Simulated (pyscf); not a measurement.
This saddle point was located with ωB97X-D3(BJ)/def2-SVP in PySCF.

```xyz
7

In    -0.2150    -0.1968     0.8684
P      0.5751     1.1909    -1.0490
H      1.9195     1.2149    -0.5752
H      0.7667     0.0241    -1.8475
O     -1.7403    -1.6768     0.4576
H     -1.2678    -1.2103     1.8524
H     -2.6331    -1.5548     0.0986
```
Charge 0, spin multiplicity 1.

Surface: singlet, charge 0. Lowest wavenumbers (cm⁻¹): 1379i, 84, 106, 261, 321.

Name the species on either side of this saddle.

`[PH2][In]` [singlet] + `[OH2]` <-> `[OH][InH][PH2]`, an insertion read from left to right: H–O broken and In–O, H–In formed. At CCSD(T)/def2-TZVPP + ΔMP2(QZVPP) it lies +1.82 eV from the left side and +1.95 eV from the right (each side as separated species at their lowest minima found). On the reactant side the descent ends in a bound adduct, 0.45 eV under the separated species and 2.29 eV under the saddle at ωB97X-D3(BJ)/def2-TZVP. One saddle was located; it need not be the lowest between these sides. The CCSD(T) − MP2 part came from the unnamed code, without density fitting, on the same reference. The frozen core leaves the outer d or s,p core shells of the metals and heavy elements correlated in the MP2 and CC values, and def2-TZVPP describes them poorly, which can shift differences by a few kcal/mol. Elements past Kr carry the def2 core potentials, without spin-orbit coupling.
